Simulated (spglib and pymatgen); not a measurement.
## Dy3CuSnS7: a form to analyse

This cell was written in a non-standard basis with a shifted origin.

```
CELL_PARAMETERS angstrom
     -4.87819     8.44927     0.00000
    -14.63457     8.44927     0.00000
     -4.87819     8.44927     6.25828
ATOMIC_POSITIONS crystal
  Cu 0.47978 0.35747 0.28336
  Cu 0.97978 0.35747 0.78336
  Dy 0.79902 0.20947 0.90074
  Dy 0.35502 0.71685 0.90074
  Dy 0.86978 0.99809 0.40074
  Dy 0.42578 0.50547 0.40074
  Dy 0.43316 0.14609 0.90074
  Dy 0.79164 0.56885 0.40074
  S  0.01480 0.43990 0.14796
  S  0.71556 0.27504 0.64796
  S  0.97769 0.47140 0.81953
  S  0.16171 0.87542 0.64796
  S  0.40953 0.24354 0.31953
  S  0.85356 0.20946 0.31953
  S  0.06774 0.61941 0.31953
  S  0.46827 0.92195 0.64796
  S  0.56865 0.83952 0.14796
  S  0.53366 0.50548 0.81953
  S  0.68208 0.02414 0.08106
  S  0.31948 0.09553 0.81953
  S  0.18208 0.69081 0.58106
  S  0.26209 0.79299 0.14796
  Sn 0.79822 0.69081 0.96492
  Sn 0.29822 0.02414 0.46492
```

Question: Reduce this cell to its standard setting and name the space group.

Answer: Hexagonal, point group 6, Pearson symbol hP24; the primitive cell holds 24 atoms. Sites, in one of the equivalent choices of origin:

Space group P6₃ (No. 173); a = 9.756 Å, b = 9.756 Å, c = 6.258 Å, α = 90.00°, β = 90.00°, γ = 120.00°

| atom | site | symmetry | x | y | z |
|---|---|---|---|---|---|
| Dy | 6c | 1 | 0.3594 | 0.1480 | 0.2673 |
| Cu | 2a | 3.. | 0.0000 | 0.0000 | 0.1499 |
| Sn | 2b | 3.. | 0.3333 | 0.6667 | 0.3315 |
| S | 2b | 3.. | 0.6667 | 0.3333 | 0.4476 |
| S | 6c | 1 | 0.5645 | 0.0824 | 0.0145 |
| S | 6c | 1 | 0.1480 | 0.2619 | 0.1861 |

The structure is the DFT-relaxed one (GGA, GGA+U or r2SCAN) of Materials Project entry mp-561499. By spglib and pymatgen, symprec 0.01 Å.
